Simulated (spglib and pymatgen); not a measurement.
Space group Cmcm (No. 63); a = 4.8759 Å, b = 8.0952 Å, c = 7.8118 Å, α = 90.00°, β = 90.00°, γ = 90.00°

| atom | site | symmetry | x | y | z |
|---|---|---|---|---|---|
| K | 4c | m2m | 0.0000 | 0.1794 | 0.2500 |

Question: How many optical modes are there at Γ, of which symmetry, and which show in IR and Raman spectra?

Answer: Point group mmm, 2 atoms in the primitive cell, 6 modes. Γ = Ag + B1g + B3g + B1u + B2u + B3u. Acoustic: B1u + B2u + B3u. IR active: none. Raman active: Ag + B1g + B3g. Silent: none. (Labels as in phonopy's character tables, standard setting.)

Coordinates from mp-972981 of the Materials Project (computed, not measured). Worked out with spglib and pymatgen to 0.01 Å.
